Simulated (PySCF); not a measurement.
Gas-phase reaction: F2 + C2H2 (acetylene) ⇌ CH2CF2

Method: PySCF energies (xtb for GFN2) plus ideal-gas RRHO corrections (1 bar). † marks an energy on the PBE0/def2-TZVP geometry and frequencies; other levels use their own. 6-31G* has spherical d functions here. All species are closed-shell singlets. B3LYP is the form with VWN-RPA correlation.

```tsv
level	ΔH°(298 K), kJ
B3LYP/6-31G*	(withheld)
GFN2-xTB	(withheld)
HF/def2-TZVP†	-627
PBE/def2-SVP	-620
PBE/def2-TZVP†	(withheld)
PBE0/def2-TZVP	-618
r2SCAN/def2-TZVP†	(withheld)
LDA/def2-TZVP†	-663
```

Problem. What belongs in the gaps?

Solution. 
- B3LYP/6-31G*, ΔH°(298 K), kJ: -606
- GFN2-xTB, ΔH°(298 K), kJ: -527
- PBE/def2-TZVP†, ΔH°(298 K), kJ: -589
- r2SCAN/def2-TZVP†, ΔH°(298 K), kJ: -611
